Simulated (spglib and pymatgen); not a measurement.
```yaml
crystal:
  lattice:
    - [7.06846, -1.78135, 0.00000]
    - [7.06846, 1.78135, 0.00000]
    - [-1.53066, 0.00000, 8.62688]
  atoms:
    - { symbol: Gd, position: [0.96703, 0.96703, 0.18671] }
    - { symbol: Gd, position: [0.03297, 0.03297, 0.81329] }
    - { symbol: Gd, position: [0.30935, 0.30935, 0.86207] }
    - { symbol: Gd, position: [0.69065, 0.69065, 0.13793] }
    - { symbol: Gd, position: [0.36501, 0.36501, 0.51209] }
    - { symbol: Gd, position: [0.63499, 0.63499, 0.48791] }
    - { symbol: O, position: [0.87180, 0.87180, 0.71658] }
    - { symbol: O, position: [0.12820, 0.12820, 0.28342] }
    - { symbol: O, position: [0.82491, 0.82491, 0.02902] }
    - { symbol: O, position: [0.17509, 0.17509, 0.97098] }
    - { symbol: O, position: [0.47188, 0.47188, 0.34363] }
    - { symbol: O, position: [0.52812, 0.52812, 0.65637] }
    - { symbol: O, position: [0.20526, 0.20526, 0.62402] }
    - { symbol: O, position: [0.79474, 0.79474, 0.37598] }
    - { symbol: O, position: [0.50000, 0.50000, 0.00000] }
```

Give the reciprocal lattice vectors (with 2π) and the volume of the Brillouin zone.

rows in 1/Å:
```
 0.4445  -1.7636   0.0789
 0.4445   1.7636   0.0789
 0.0000   0.0000   0.7283
```

Zone volume 1.142 Å⁻³.

How many irreducible k-points remain of a Γ-centred 13×13×5 mesh, with time reversal?

231 of 845.

The structure is the DFT-relaxed one (GGA, GGA+U or r2SCAN) of Materials Project entry mp-643084. By spglib and pymatgen, symprec 0.01 Å.
